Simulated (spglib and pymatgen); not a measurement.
```cif
data_O32Tl4Tm4W8
_chemical_formula_sum 'Tm4 Tl4 W8 O32'
_space_group_name_H-M_alt 'C2/c'
_space_group_IT_number 15
_space_group_name_Hall '-C 2yc'
_cell_length_a 10.92723
_cell_length_b 10.56522
_cell_length_c 7.46003
_cell_angle_alpha 90.000
_cell_angle_beta 130.367
_cell_angle_gamma 90.000
loop_
_space_group_symop_operation_xyz
  'x, y, z'
  '-x, -y, -z'
  '-x, y, -z+1/2'
  'x, -y, z+1/2'
  'x+1/2, y+1/2, z'
  '-x+1/2, -y+1/2, -z'
  '-x+1/2, y+1/2, -z+1/2'
  'x+1/2, -y+1/2, z+1/2'
loop_
_atom_site_label
_atom_site_type_symbol
_atom_site_symmetry_multiplicity
_atom_site_Wyckoff_symbol
_atom_site_fract_x
_atom_site_fract_y
_atom_site_fract_z
_atom_site_occupancy
Tm1 Tm 4 e 0.00000 0.22325 0.25000 1
Tl1 Tl 4 e 0.00000 0.20500 0.75000 1
W1 W 8 f 0.19636 0.49452 0.21612 1
O1 O 8 f 0.31201 0.06788 0.05926 1
O2 O 8 f 0.21326 0.15588 0.61792 1
O3 O 8 f 0.01846 0.38877 0.46288 1
O4 O 8 f 0.13050 0.08947 0.19141 1
```

Q: Treat the ions as point charges Tm +3, Tl +1, W +6, O -2: what are the Madelung potentials and the lattice sum per formula unit?

A: Ewald energy -615.83 eV per TmTl(WO4)2 (-59419 kJ/mol). Potentials: Tm (4e) -34.02 V, Tl (4e) -13.05 V, W (8f) -58.52 V, O (8f at 0.312, 0.068, 0.059) 28.42 V, O (8f at 0.213, 0.156, 0.618) 23.34 V, O (8f at 0.018, 0.389, 0.463) 28.25 V, O (8f at 0.131, 0.089, 0.191) 23.57 V (zero of potential: the cell average). This is the point-charge term alone, without repulsion, polarisation or covalency.

The structure is the DFT-relaxed one (GGA, GGA+U or r2SCAN) of Materials Project entry mp-1207739. By spglib and pymatgen, symprec 0.01 Å.
